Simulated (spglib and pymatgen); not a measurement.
# Tm₂S₃: a form to analyse

```cif
data_S12Tm8
_chemical_formula_sum 'Tm8 S12'
_space_group_name_H-M_alt 'Pnma'
_space_group_IT_number 62
_space_group_name_Hall '-P 2ac 2n'
_cell_length_a 10.46120
_cell_length_b 3.79536
_cell_length_c 10.38286
_cell_angle_alpha 90.000
_cell_angle_beta 90.000
_cell_angle_gamma 90.000
loop_
_space_group_symop_operation_xyz
  'x, y, z'
  '-x, -y, -z'
  '-x+1/2, -y, z+1/2'
  'x+1/2, y, -z+1/2'
  'x+1/2, -y+1/2, -z+1/2'
  '-x+1/2, y+1/2, z+1/2'
  '-x, y+1/2, -z'
  'x, -y+1/2, z'
loop_
_atom_site_label
_atom_site_type_symbol
_atom_site_symmetry_multiplicity
_atom_site_Wyckoff_symbol
_atom_site_fract_x
_atom_site_fract_y
_atom_site_fract_z
_atom_site_occupancy
Tm1 Tm 4 c 0.19169 0.75000 0.00413 1
Tm2 Tm 4 c 0.48958 0.25000 0.18703 1
S1 S 4 c 0.11842 0.75000 0.44427 1
S2 S 4 c 0.22659 0.25000 0.19353 1
S3 S 4 c 0.04620 0.25000 0.87299 1
```

**Question.** Treat the ions as point charges Tm +3, S -2: what are the Madelung potentials and the lattice sum per formula unit?

**Answer.** Ewald energy -132.48 eV per Tm2S3 (-12783 kJ/mol). Potentials: Tm (4c at 0.192, 0.750, 0.004) -26.09 V, Tm (4c at 0.490, 0.250, 0.187) -26.01 V, S (4c at 0.118, 0.750, 0.444) 18.87 V, S (4c at 0.227, 0.250, 0.194) 17.03 V, S (4c at 0.046, 0.250, 0.873) 18.44 V (zero of potential: the cell average). This is the point-charge term alone, without repulsion, polarisation or covalency.

Coordinates from mp-974 of the Materials Project (computed, not measured). (spglib and pymatgen; tolerance 0.01 Å.)
